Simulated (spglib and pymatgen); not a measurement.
The cell below is in an arbitrary setting: basis, origin, orientation and order of atoms are not standard.

```
Er5(SiSb)2
1.0
   -7.45470    -3.88300     0.00000
    7.45470    -3.88300    -7.78655
    0.00000     0.00000     7.78655
Er Sb Si
10 4 4
Direct
  0.63110   0.76085   0.83544
  0.88124   0.51071   0.58530
  0.21064   0.84011   0.24418
  0.71064   0.34011   0.91470
  0.13110   0.26085   0.16492
  0.42087   0.30048   0.53981
  0.92087   0.80048   0.53981
  0.38124   0.01071   0.91478
  0.96050   0.09025   0.49432
  0.46050   0.59025   0.16484
  0.71568   0.00567   0.74500
  0.21568   0.50567   0.74500
  0.62606   0.09529   0.33462
  0.12606   0.59529   0.33462
  0.05473   0.93434   0.04114
  0.55473   0.43434   0.30620
  0.28701   0.16662   0.77342
  0.78701   0.66662   0.03848
```

Question: Reduce this cell to its standard setting and name the space group.

Answer: Orthorhombic, point group mmm, Pearson symbol oS36; the primitive cell holds 18 atoms. Sites, in one of the equivalent choices of origin:

Space group Cmce (No. 64); a = 14.909 Å, b = 7.766 Å, c = 7.787 Å, α = β = γ = 90.00°

```tsv
atom	site	symmetry	x	y	z
Er	16g	1	0.3749	0.3353	0.3353
Er	4a	2/m..	0.0000	0.0000	0.0000
Si	8f	m..	0.0000	0.1339	0.3675
Sb	8d	2..	0.2052	0.0000	0.0000
```

Structure: Materials Project mp-1213158, relaxed with DFT. By spglib and pymatgen, symprec 0.01 Å.
